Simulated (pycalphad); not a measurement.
CALPHAD calculation (pycalphad, COST 507 light-alloy database (1999)), 1 atm. The data set is of 1999 and partly superseded.

Q: How does the equilibrium phase assembly of Al-0.08Ce (at.%) change on cooling from 1750 K to 500 K?

A: 
```
T (K)     phases above          phases below
-----  ---------------  --------------------
933.0           LIQUID       FCC_A1 + LIQUID
897.0  FCC_A1 + LIQUID  AL11_CEND3L + FCC_A1
```
Changes were sought between steps of 50 K, so a narrower field can be missed.

Database names, with the compositions (at.%) that they take in these runs: AL11_CEND3L: Al 79 Ce 21. FCC_A1 is fcc.
